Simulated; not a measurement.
# Ta2NOF MXene monolayer in a perpendicular field, part 2 of 2

Aim: how the Ta2NOF MXene monolayer screens a field along its normal, and what the field does to its bands. A positive field points along +c.

Plane-wave DFT, PBE-D3(BJ), built-in PAW (set soft_1); PAW set soft_1.

So far. Step 2 (Relaxing the slab): The lattice constant a goes from 3.155 to 3.144 Å.

### Step 3. Atoms held, field 0

A sawtooth potential applies the field, turning back in the middle of the vacuum. With the dipole correction the typed value is the field outside the slab. The induced dipole is small, so the SCF threshold is tight.

The cell differs from the one that the last finished run ended in (c 40.551 → 22.747 Å).

File input.yaml:

```yaml
crystal:
  lattice:
    - [3.1437610689, 0.0, 0.0]
    - [-1.5718805344, 2.7225769491, 0.0]
    - [0.0, 0.0, 22.7469777781]
  atoms:
    - { symbol: F, position: [0.3333333333, 0.6666666667, 0.3956569566] }
    - { symbol: Ta, position: [0.6666666667, 0.3333333333, 0.4584937609] }
    - { symbol: "N", position: [0.0, 0.0, 0.5046885078] }
    - { symbol: Ta, position: [0.3333333333, 0.6666666667, 0.5579257471] }
    - { symbol: O, position: [0.6666666667, 0.3333333333, 0.6043430434] }
kpoints:
  mp_grid: { grid: [18, 18, 1] }
  band_path:
    path: [[0, 0, 0], [0.5, 0, 0], [0.33333333, 0.33333333, 0], [0, 0, 0]]
    npoints: 16
hamiltonian:
  xc: pbe
  dispersion: d3bj
  pseudopotentials: { kind: paw, paw: { folder: soft_1 } }
scf:
  occupations: { method: fermi_dirac, width: 0.02585 }
  convergence: { dr2_threshold: 1.0e-10 }
efield:
  axis: 3
  dipole_correction: true
  ramp_position: 0.97
  ramp_width: 0.06
  amplitude: 0
output:
  dos: { projected: true, e_range: [-6, 5] }
  write_potential: true
  write_density: true
  volumetric_format: npy
  elf: true
```

Launch:

```sh
$ dft run input.yaml --threads 2 --pin off --max-ram 3072MiB --backend cpu --events-out ev --progress --plain --runs-dir out
```

Numbers of over 12 decimals in the logs are rounded to 6 here.

Log:

```text
[...]
Crystal: 5 atoms, lattice volume = 194.694 Å³
Basis set: ecut = 420 eV, 3773 PW (Γ)
Bands: 27, of which v1, the nominal top of the filled ones, is band 22 counted from 1 (21 counted from 0)
Symmetry: 6 space group operations
[...]
k-points: 37 of 324 (time reversal used)
[...]
SCF iter   1: F=—  HF=-21634.792853 eV  |F-HF|=—  |Δ(HF+E_count)|=         —  Δρ=8.13e-2  dr2=1.73e1  ethr=3.10e-3  p=-0.000 e·Å  D=-8.07e-7 V/Å  ΔV_dip=0.00 eV  dr2_dipole=5.04e-1  V_vac-E_F(+/−)=6.06/6.06 eV  ⟨swp⟩=9.4  Hψ=5499  notcnv=0
efield: sawtooth ramp at fractional position 0.9700 (set: `efield.ramp_position`, or a place that a band, a saddle search or an elastic batch's reference lends), width 0.0600; the density the first Hamiltonian is built on has a dipole p = -0.000 e·Å; the dipole correction subtracts the counter field D = -8.07e-7 V/Å, which shifts the + side's vacuum level by +0.00 eV against the − side's; the planar-averaged density in the ramp window peaks in size at 1.5e-6 e/Å³
[...]
SCF iter   2: F=—  HF=-21634.717389 eV  |F-HF|=—  |Δ(HF+E_count)|=   7.55e-2  Δρ=1.05e-1  dr2=2.78e1  ethr=3.10e-3  p=-0.137 e·Å  D=-1.27e-1 V/Å  ΔV_dip=2.90 eV  dr2_dipole=2.91e0  V_vac-E_F(+/−)=5.01/2.12 eV  ⟨swp⟩=5.9  Hψ=3267  notcnv=0  defer=26
[...]
SCF iter  13: F=-21630.575177 eV  HF=-21630.575177 eV  |F-HF|=1.13e-10  |Δ(HF+E_count)|=  8.95e-10  Δρ=1.64e-7  dr2=3.03e-11  ethr=1.00e-12  p=-0.048 e·Å  D=-4.46e-2 V/Å  ΔV_dip=1.01 eV  dr2_dipole=2.50e-14  V_vac-E_F(+/−)=4.93/3.92 eV  ⟨swp⟩=8.6  Hψ=3698  notcnv=0
SCF 1 converged in 13 iterations: F = -21630.575177 eV  dr2 = 3.03e-11
[...]
NSCF: frozen V_eff on 49 k-points
efield: sawtooth ramp at fractional position 0.9700 (kept from the solve that this one continues, or follows in the run), width 0.0600; the density the first Hamiltonian is built on has a dipole p = -0.048 e·Å; the dipole correction subtracts the counter field D = -4.46e-2 V/Å, which shifts the + side's vacuum level by +1.01 eV against the − side's; the planar-averaged density in the ramp window peaks in size at 1.7e-6 e/Å³
[...]
SCF converged after 13 iterations
Free energy (F): -21630.575177 eV
[...]
Internal energy: -21630.572306 eV  (E = F + TS)
E sigma→0 (E₀):  -21630.573741 eV
Entropy (-TS):   -0.002870 eV (-0.574 meV/atom)
Fermi energy:    1.731958 eV
Dipole field:    D = -0.044580 V/Å  (p = -0.047965 e·Å, saw-weighted, corrected)
Work function:   Φ+ = 4.9349 eV   Φ− = 3.9209 eV
Levels:          The Fermi level and band energies are counted from a zero that moves with the ramp; work functions are not
[...]
--- Band table (eV; the first three rows and the last of 37) ---
  k-point 0: bands = [... 18 lower, -3.3508, -3.3164, 0.1235, 0.1235, 1.1162, 2.6230, 2.7889, 3.2102, ... 1 higher]
  k-point 1: bands = [... 18 lower, -3.3839, -3.1650, 0.0377, 0.1898, 1.1528, 2.6832, 2.7629, 3.2809, ... 1 higher]
  k-point 2: bands = [... 18 lower, -3.4665, -3.0409, -0.1746, 0.3855, 1.1770, 2.6968, 2.9578, 3.4624, ... 1 higher]
  k-point 36: bands = [... 18 lower, -3.5851, -3.3932, 0.6271, 0.9403, 1.3712, 3.5382, 3.7680, 4.5824, ... 1 higher]
```

It took 22 s on 2 threads of Arm Neoverse V1, shared host; peak memory 0.52 GiB.

Numbers from this step:

| Quantity | Value |
| --- | --- |
| energy at zero smearing | -21630.5737 eV |
| work function, upper face | 4.935 eV |
| work function, lower face | 3.921 eV |
| dipole along the normal | -0.04797 e·Å |
| step between the vacuum levels | 1.014 eV |

Running mean over a fixed 2.7 Å (it still follows the layers) of the planar mean; the ramp of the sawtooth is left out. The electron's electrostatic potential energy less the Fermi level by z:

```
z (Å)  electron's electrostatic potential energy less the Fermi level (eV)
  3.0                                                                 3.92
  3.5                                                                 3.92
  4.0                                                                 3.92
  4.5                                                                 3.92
  5.0                                                                 3.92
  5.5                                                                 3.92
  6.0                                                                 3.92
  6.5                                                                 3.90
  7.0                                                                 3.76
  7.5                                                                 2.72
  8.0                                                                0.764
  8.5                                                                -1.51
  9.0                                                                -5.16
  9.5                                                                -9.12
 10.0                                                                -11.9
 10.5                                                                -13.0
 11.0                                                                -14.1
 11.5                                                                -15.1
 12.0                                                                -14.6
 12.5                                                                -13.6
 13.0                                                                -11.9
 13.5                                                                -9.08
 14.0                                                                -5.14
 14.5                                                                -1.01
 15.0                                                                 2.20
 15.5                                                                 4.25
 16.0                                                                 4.83
 16.5                                                                 4.92
 17.0                                                                 4.93
 17.5                                                                 4.93
 18.0                                                                 4.93
 18.5                                                                 4.93
 19.0                                                                 4.93
 19.5                                                                 4.93
```

The density of states has structure finer than the step of the table below, so its rows give means over 0.2 eV, whole bins alone (the curve runs from -6 to 1.17 eV). Peaks (eV: height): -5.39: 17.8, -5.06: 8.87, -4.73: 4.40, -2.80: 2.84, 0.97: 3.64.

Density of states against energy, zero at the Fermi level; means over each step:

```
energy (eV)  density of states (states/eV a cell)
       -5.8                                 0.303
       -5.6                                 0.517
       -5.4                                  8.73
       -5.2                                  3.41
       -5.0                                  4.05
       -4.8                                  2.72
       -4.6                                 0.103
       -4.4                                     0
       -4.2                                     0
       -4.0                                     0
       -3.8                                     0
       -3.6                                     0
       -3.4                                     0
       -3.2                                     0
       -3.0                                     0
       -2.8                                  1.51
       -2.6                                  1.76
       -2.4                                  1.65
       -2.2                                  1.85
       -2.0                                  1.73
       -1.8                                 0.918
       -1.6                                 0.724
       -1.4                                  1.78
       -1.2                                  1.30
       -1.0                                 0.969
       -0.8                                  1.14
       -0.6                                  1.68
       -0.4                                  1.44
       -0.2                                  1.12
        0.0                                  1.15
        0.2                                  1.04
        0.4                                  1.01
        0.6                                  1.04
        0.8                                  1.16
        1.0                                  2.73
```

Projected DOS per atom over height of the atomic layer and energy from the Fermi level. Layers: F Ta N Ta O from below.

Ten even steps from '_' (0.00 states/eV) to '@' (3.58 states/eV), each cell a mean:
```
__--__::__
__..______
__..______
__..______
__..______
__::__..__
__..______
__..__..__
__..__..__
__..__..__
__::__..__
__..__....
__________
__________
__________
__________
__________
__________
____..__==
____....@@
______..%%
__________
```
Columns: height of the atomic layer (Å) from 9 to 13.7 (not evenly spaced); rows upwards: energy from the Fermi level (eV) from -5.96 to 1.15.

The electronic bands at the labelled points (eV, zero at the Fermi level):

```
  point  band 19  band 20  band 21  band 22  band 23  band 24  band 25  band 26
      Γ    -5.08    -5.05    -1.61    -1.61    -0.62     0.89     1.06     1.48
halfway    -5.37    -4.85    -2.52    -0.45    -0.35     1.18     2.01     2.17
      M    -5.52    -5.18    -2.84     1.19     1.30     1.53     2.06     2.99
halfway    -5.45    -5.06    -2.37     0.30     0.61     1.54     2.30     2.78
      K    -5.32    -5.13    -1.10    -0.79    -0.36     1.81     2.04     2.85
halfway    -5.43    -4.82    -2.02    -1.60     0.75     1.74     1.81     1.90
      Γ    -5.08    -5.05    -1.61    -1.61    -0.62     0.89     1.06     1.48
```

ELF in the ca plane at fractional y = 0.333, with atoms of Ta and O within 0.2 Å of it. It is the smooth field of the valence electrons, not physical close to the nuclei.

Values, 5 rows by 16 columns, each cell a mean:
```
0.00 0.00 0.00 0.00 0.00 0.04 0.13 0.58 0.37 0.22 0.51 0.73 0.25 0.01 0.00 0.00
0.00 0.00 0.00 0.00 0.00 0.01 0.22 0.48 0.51 0.23 0.61 0.72 0.39 0.02 0.00 0.00
0.00 0.00 0.00 0.00 0.00 0.05 0.14 0.58 0.37 0.22 0.51 0.73 0.25 0.01 0.00 0.00
0.00 0.00 0.00 0.00 0.01 0.23 0.35 0.18 0.40 0.25 0.24 0.20 0.04 0.00 0.00 0.00
0.00 0.00 0.00 0.00 0.01 0.24 0.36 0.17 0.42 0.24 0.22 0.18 0.03 0.00 0.00 0.00
```
Columns run along c (16.0 Å, from fractional 0.13 to 0.83 of the cell), rows up along a (3.1 Å). Atoms in or near the plane, at fractional coordinates: Ta at (0.46, 0.67), O at (0.60, 0.67).

Valence density in the ca plane at fractional y = 0.333, with atoms of Ta and O within 0.2 Å of it. It is the smooth field of the valence electrons, not physical close to the nuclei.

Values in e/Å³, 5 rows by 16 columns, each cell a mean:
```
0.0 0.0 0.0 0.1 0.8 2.5 0.5 0.3 1.6 0.4 0.0 0.0 0.0 0.0 0.0 0.0
0.0 0.0 0.0 0.0 1.8 4.2 0.7 0.4 5.1 1.1 0.0 0.0 0.0 0.0 0.0 0.0
0.0 0.0 0.0 0.1 0.8 2.6 0.5 0.3 1.7 0.4 0.0 0.0 0.0 0.0 0.0 0.0
0.0 0.0 0.0 0.2 0.3 0.4 0.5 0.6 0.3 0.1 0.0 0.0 0.0 0.0 0.0 0.0
0.0 0.0 0.0 0.2 0.2 0.4 0.5 0.6 0.3 0.0 0.0 0.0 0.0 0.0 0.0 0.0
```
Columns run along c (16.0 Å, from fractional 0.23 to 0.93 of the cell), rows up along a (3.1 Å). Atoms in or near the plane, at fractional coordinates: Ta at (0.46, 0.67), O at (0.60, 0.67).

Electrostatic potential energy in the ca plane at fractional y = 0.333, with atoms of Ta and O within 0.2 Å of it. With pseudopotentials it is smooth inside the atoms' cores, unlike the true potential.

Ten even steps from '0' (-42 eV) to '9' (7 eV), each cell a mean:
```
99999999999999999999986312578777778999999999
99999999999999999999873000268888302799999999
99999999999999999999862000168887100599999999
99999999999999999999873000268888413799999999
99999999999999999999986433678777778999999999
99999999999999999999988777887655789999999999
99999999999999999999988888887544689999999999
99999999999999999999988777787656789999999999
```
Columns run along c (16.0 Å, from fractional 0.08 to 0.78 of the cell; values clipped at the 3rd and 97th percentile), rows up along a (3.1 Å). Atoms in or near the plane, at fractional coordinates: Ta at (0.46, 0.67), O at (0.60, 0.67).

The work function of the upper face is 4.93 eV.

### Step 4. Atoms held, field 0.1 V/Å

input.yaml: that of step 3 with these lines changed.

```diff
@@ -26,7 +26,6 @@
   dipole_correction: true
-  ramp_position: 0.97
-  ramp_width: 0.06
-  amplitude: 0
+  ramp_position: 0.9279
+  ramp_width: 0.1482
+  amplitude: 0.1
 output:
-  dos: { projected: true, e_range: [-6, 5] }
   write_potential: true
@@ -34,2 +33 @@
   volumetric_format: npy
-  elf: true
```

Log:

```text
[...]
Crystal: 5 atoms, lattice volume = 194.694 Å³
Basis set: ecut = 420 eV, 3773 PW (Γ)
Bands: 27, of which v1, the nominal top of the filled ones, is band 22 counted from 1 (21 counted from 0)
Symmetry: 6 space group operations
[...]
k-points: 37 of 324 (time reversal used)
[...]
k-point 0: bands = [... 18 lower, -3.3383, -3.2980, 0.1305, 0.1305, 1.1187, 2.6290, 2.7697, 3.2165, ... 1 higher]
  k-point 1: bands = [... 18 lower, -3.3711, -3.1485, 0.0444, 0.1966, 1.1571, 2.6806, 2.7523, 3.2873, ... 1 higher]
  k-point 2: bands = [... 18 lower, -3.4528, -3.0239, -0.1680, 0.3919, 1.1833, 2.6866, 2.9521, 3.4690, ... 1 higher]
  k-point 36: bands = [... 18 lower, -3.5647, -3.3699, 0.6316, 0.9440, 1.3786, 3.5471, 3.7740, 4.5873, ... 1 higher]
[key lines of the parts left out:]
SCF converged after 13 iterations
Free energy (F): -21630.571662 eV
Fermi energy:    1.736455 eV
Dipole field:    D = -0.020754 V/Å  (p = -0.022330 e·Å, saw-weighted, corrected)
```

Elapsed: 22 s, on 2 threads; peak memory 0.5 GiB; 44 s of CPU time.

The dipole is -0.0223 e·Å, 0.0256 e·Å from its value without field.

### Step 5. Atoms held, field -0.1 V/Å

input.yaml: that of step 4 with these lines changed.

```diff
@@ -28,3 +28,3 @@
   ramp_width: 0.1482
-  amplitude: 0.1
+  amplitude: -0.1
 output:
```

Log:

```text
[...]
Crystal: 5 atoms, lattice volume = 194.694 Å³
Basis set: ecut = 420 eV, 3773 PW (Γ)
Bands: 27, of which v1, the nominal top of the filled ones, is band 22 counted from 1 (21 counted from 0)
Symmetry: 6 space group operations
[...]
k-points: 37 of 324 (time reversal used)
[...]
k-point 0: bands = [... 18 lower, -3.3678, -3.3393, 0.1119, 0.1119, 1.1088, 2.6123, 2.8016, 3.1993, ... 1 higher]
  k-point 1: bands = [... 18 lower, -3.4013, -3.1859, 0.0264, 0.1784, 1.1438, 2.6782, 2.7700, 3.2699, ... 1 higher]
  k-point 2: bands = [... 18 lower, -3.4848, -3.0624, -0.1858, 0.3744, 1.1661, 2.7005, 2.9591, 3.4511, ... 1 higher]
  k-point 36: bands = [... 18 lower, -3.6101, -3.4210, 0.6181, 0.9321, 1.3591, 3.5246, 3.7575, 4.5729, ... 1 higher]
[key lines of the parts left out:]
SCF converged after 13 iterations
Free energy (F): -21630.581254 eV
Fermi energy:    1.722828 eV
Dipole field:    D = -0.068394 V/Å  (p = -0.073589 e·Å, saw-weighted, corrected)
```

Run time: 22 s. Hardware: 2 threads; peak memory 0.5 GiB; 44 s of CPU time.

The dipole is -0.0736 e·Å, -0.0256 e·Å from its value without field.

### Step 6. Response, atoms held

This step: plane-wave DFT, PBE-D3(BJ), built-in PAW (set soft_1); response to a field along the normal, atoms held; PAW set soft_1.

The dipoles give the slope, and the difference of two potentials shows where the field is screened.

This step gave:

```
equivalent conductor thickness p/(ε₀AE) : 5.418 Å
distance between the outer atoms        : 4.747 Å
```

Table of dipole of the cell by applied field:

```
applied field (V/Å)  dipole of the cell (e·Å)
            -0.1000                   -0.0736
             0.0000                   -0.0480
             0.1000                   -0.0223
```

Local field over the applied field, running mean. From the potentials at -0.1 and 0.1 V/Å; running mean over 2.5 Å. The local field over applied field by z:

```
z (Å)  local field over applied field
 4.12                           1.000
 4.55                           1.000
 4.98                           1.000
 5.26                           0.999
 5.69                           0.998
 6.11                           0.994
 6.54                           0.982
 6.82                           0.965
 7.25                           0.913
 7.68                           0.825
 8.10                           0.713
 8.39                           0.629
 8.81                           0.497
 9.24                           0.361
 9.67                           0.239
 9.95                           0.174
10.38                          0.0985
10.80                          0.0508
11.23                          0.0222
11.52                          0.0134
11.94                          0.0172
12.37                          0.0409
12.80                          0.0946
13.08                           0.146
13.51                           0.252
13.93                           0.388
14.36                           0.536
14.64                           0.636
15.07                           0.770
15.50                           0.879
15.92                           0.949
16.21                           0.973
16.63                           0.990
17.06                           0.997
17.49                           0.999
17.77                           0.999
18.20                           1.000
18.62                           1.000
```

The induced electron density oscillates, so the rows of the table below give means over windows of 0.5 Å about each position, cut where the curve ends. Its maxima inside the range that stand out by 2 % of the span (Å: e/Å³ per V/Å): 8.39: 0.00326, 9.10: 0.00211, 10.24: 0.00133, 12.37: -1.9e-4, 13.08: -6.5e-5, 13.79: -0.00173. Its minima: 8.81: 0.00156, 9.67: 6.6e-4, 11.94: -6.6e-4, 12.65: -5.5e-4, 13.51: -0.00216, 14.36: -0.00362.

Electrons, planar mean, per unit field. Table of induced electron density by z; means over each step:

```
z (Å)  induced electron density (e/Å³ per V/Å)
  4.5                                   7.0e-7
  5.0                                   2.0e-6
  5.5                                   6.4e-6
  6.0                                   2.0e-5
  6.5                                   6.9e-5
  7.0                                   2.3e-4
  7.5                                   7.5e-4
  8.0                                  0.00203
  8.5                                  0.00284
  9.0                                  0.00183
  9.5                                  0.00100
 10.0                                  0.00111
 10.5                                  0.00103
 11.0                                   5.4e-4
 11.5                                  -2.5e-4
 12.0                                  -5.3e-4
 12.5                                  -3.6e-4
 13.0                                  -3.0e-4
 13.5                                 -0.00175
 14.0                                 -0.00232
 14.5                                 -0.00327
 15.0                                 -0.00176
 15.5                                  -6.3e-4
 16.0                                  -2.0e-4
 16.5                                  -5.7e-5
 17.0                                  -1.5e-5
 17.5                                  -4.1e-6
 18.0                                  -1.1e-6
 18.5                                  -3.4e-7
```

By hand: between -0.1 and 0.1 V/Å the dipole changes by 0.05126 e·Å, a slope of 0.2563 e·Å²/V. A perfect conductor of thickness t has p = ε₀AEt, so t = 180.95 × 0.2563 / 8.559 = 5.42 Å (e/ε₀ = 180.95 V·Å, A in Å²).

The induced dipole is that of a conductor 5.42 Å thick.

### Step 7. Outcome

| Property | Result |
| --- | --- |
| gap without field | none |
| work function, upper face | 4.93 eV |
| step between the vacuum levels | 1.01 eV |
| equivalent conductor thickness, atoms held | 5.42 Å |

**Reading.** The induced dipole equals that of a perfect conductor 5.42 Å thick, while the outer atoms lie 4.75 Å apart. The two faces differ: the vacuum level above lies 1.01 eV higher than the one below. There is no gap over 0.03 eV, with or without the field. The main runs have no spin polarisation; a magnetic state could lie lower and would change these results. Spin-orbit coupling is left out, which matters for the bands of elements this heavy. The MXene's terminations sit over the metal atoms of its far layer; the site over carbon or nitrogen, which some compounds prefer, was not run.

[Logs are printed without paths, hosts, clocks, repeated set-up lines and the standing remarks that a program may print on its own settings, such as how far it seeks lower states.]

[Hosts, paths, dates, database ids (printed as entryN), source tags and the programs' standing remarks are cut or masked in the printed files.]

[Maps of the electrostatic potential energy from the program leave out the sawtooth potential of an applied field or a dipole correction, so their vacuum need not be flat; planar profiles and work functions include it.]

[The density of states shown here was stored with 400 of the rows of the run's finer table, so its peaks can read low, often by over a quarter, or be missed, and its means over a window can be off by a tenth or more.]
